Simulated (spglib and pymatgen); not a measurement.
**Ca₅(InSb₃)₂: one structure**

```
CELL_PARAMETERS angstrom
     12.18399     0.00000     0.00000
      0.00000    14.33104     0.00000
      0.00000     0.00000     4.59407
ATOMIC_POSITIONS crystal
  Ca 0.67758 0.98608 0.00000
  Ca 0.32242 0.01392 0.00000
  Ca 0.17758 0.51392 0.00000
  Ca 0.82242 0.48608 0.00000
  Ca 0.40921 0.74801 0.00000
  Ca 0.59079 0.25199 0.00000
  Ca 0.90921 0.75199 0.00000
  Ca 0.09079 0.24801 0.00000
  Ca 0.00000 0.00000 0.00000
  Ca 0.50000 0.50000 0.00000
  In 0.66350 0.78666 0.50000
  In 0.33650 0.21334 0.50000
  In 0.16350 0.71334 0.50000
  In 0.83650 0.28666 0.50000
  Sb 0.96358 0.59545 0.50000
  Sb 0.03642 0.40455 0.50000
  Sb 0.46358 0.90455 0.50000
  Sb 0.53642 0.09545 0.50000
  Sb 0.84917 0.90649 0.50000
  Sb 0.15083 0.09351 0.50000
  Sb 0.34917 0.59351 0.50000
  Sb 0.65083 0.40649 0.50000
  Sb 0.66191 0.67121 0.00000
  Sb 0.33809 0.32879 0.00000
  Sb 0.16191 0.82879 0.00000
  Sb 0.83809 0.17121 0.00000
```

Question: Write the same structure as an XYZ file.

Answer: 
```xyz
26
Lattice="12.1840 0.0000 0.0000 0.0000 14.3310 0.0000 0.0000 0.0000 4.5941" Properties=species:S:1:pos:R:3 pbc="T T T"
Ca     8.2556    14.1316     0.0000
Ca     3.9284     0.1995     0.0000
Ca     2.1636     7.3650     0.0000
Ca    10.0204     6.9660     0.0000
Ca     4.9858    10.7198     0.0000
Ca     7.1982     3.6113     0.0000
Ca    11.0778    10.7768     0.0000
Ca     1.1062     3.5542     0.0000
Ca     0.0000     0.0000     0.0000
Ca     6.0920     7.1655     0.0000
In     8.0841    11.2737     2.2970
In     4.0999     3.0574     2.2970
In     1.9921    10.2229     2.2970
In    10.1919     4.1081     2.2970
Sb    11.7402     8.5334     2.2970
Sb     0.4437     5.7976     2.2970
Sb     5.6483    12.9631     2.2970
Sb     6.5357     1.3679     2.2970
Sb    10.3463    12.9909     2.2970
Sb     1.8377     1.3401     2.2970
Sb     4.2543     8.5056     2.2970
Sb     7.9297     5.8254     2.2970
Sb     8.0647     9.6191     0.0000
Sb     4.1193     4.7119     0.0000
Sb     1.9727    11.8774     0.0000
Sb    10.2113     2.4536     0.0000
```

Coordinates from mp-649479 of the Materials Project (computed, not measured). Analysis: spglib and pymatgen, 0.01 Å.
